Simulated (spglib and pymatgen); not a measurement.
```cif
data_O16Pd32Zr64
_chemical_formula_sum 'Zr64 Pd32 O16'
_space_group_name_H-M_alt 'Fd-3m :1'
_space_group_IT_number 227
_space_group_name_Hall 'F 4d 2 3 -1d'
_cell_length_a 12.50845
_cell_length_b 12.50845
_cell_length_c 12.50845
_cell_angle_alpha 90.000
_cell_angle_beta 90.000
_cell_angle_gamma 90.000
loop_
_atom_site_label
_atom_site_type_symbol
_atom_site_symmetry_multiplicity
_atom_site_Wyckoff_symbol
_atom_site_fract_x
_atom_site_fract_y
_atom_site_fract_z
_atom_site_occupancy
Zr1 Zr 48 f 0.00000 0.00000 0.18158 1
Zr2 Zr 16 d 0.62500 0.62500 0.62500 1
Pd1 Pd 32 e 0.40902 0.40902 0.40902 1
O1 O 16 c 0.12500 0.12500 0.12500 1
```

**Question.** Decompose the zone-centre vibrations into irreducible representations and say which are IR or Raman active.

**Answer.** Point group m-3m, 28 atoms in the primitive cell, 84 modes. Γ = 2A1g + 2Eg + 3T1g + 5T2g + 4A2u + 4Eu + 9T1u + 5T2u. Acoustic: T1u. IR active: 8T1u. Raman active: 2A1g + 2Eg + 5T2g. Silent: 3T1g + 4A2u + 4Eu + 5T2u. (Labels as in phonopy's character tables, standard setting.)

The structure is the DFT-relaxed one (GGA, GGA+U or r2SCAN) of Materials Project entry mp-22479. Analysis: spglib and pymatgen, 0.01 Å.
